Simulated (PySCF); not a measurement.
Gas-phase reaction: 4 GeCl3 + 3 GeF4 ⇌ 4 GeF3 + 3 GeCl4

Energies from PySCF, thermal terms from the rigid-rotor harmonic-oscillator model, ideal gas at 1 bar. † marks an energy on the PBE0/def2-TZVP geometry and frequencies; other levels use their own. MP2 freezes the core. Open shells (unrestricted): GeCl3 (multiplicity 2), GeF3 (multiplicity 2); the rest are closed-shell singlets. B3LYP is the form with VWN-RPA correlation. Ge: all electrons, no relativistic terms. GeCl3, GeF3: computed as isolated molecules; such fragments, hydroxides, amides, oligomers or adducts are transient or little studied in the gas. MP2 isn't extrapolated to the basis-set limit.

```tsv
level	ΔH°(298 K), kJ
B3LYP/def2-TZVP†	97
MP2/def2-TZVPP†	66
PBE/def2-SVP	84
PBE/def2-TZVP†	…
PBE0/def2-QZVP†	…
PBE0/def2-SVP†	…
PBE0/def2-TZVP	86
```

Question: Complete the blanks.

Answer: 
- PBE/def2-TZVP†, ΔH°(298 K), kJ: 78
- PBE0/def2-QZVP†, ΔH°(298 K), kJ: 89
- PBE0/def2-SVP†, ΔH°(298 K), kJ: 85
